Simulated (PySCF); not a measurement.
Computed shifts of a molecule C₃H₄O₂Si, PySCF with PBE/pcSseg-1, GIAO, gas phase, atoms alike by connectivity averaged where their shifts nearly agree, in ppm (number of nuclei): ¹³C: 237.0 (2), 96.3 (1). ²⁹Si: -40.8 (1). ¹H: 5.83 (2), 4.48 (2). References: ¹⁷O against H2O (σ = 334.3 ppm); ¹³C against TMS (σ = 182.0 ppm); ²⁹Si against TMS (σ = 335.4 ppm); ¹H against TMS (σ = 31.49 ppm), references at their B3LYP-D3(BJ)/def2-TZVP geometries, non-relativistic. Geometry: B3LYP-D3(BJ)/def2-SVP. One conformer was computed; it need not be the lowest.

### Question
Pick the molecule that these values belong to.
A. O=C1OC=C[SiH2]1
B. C=C=C1O[SiH2]O1
C. C=C1O[SiH2]C1=O
D. O=C1CC(=O)[SiH2]1

### Answer
D, O=C1CC(=O)[SiH2]1
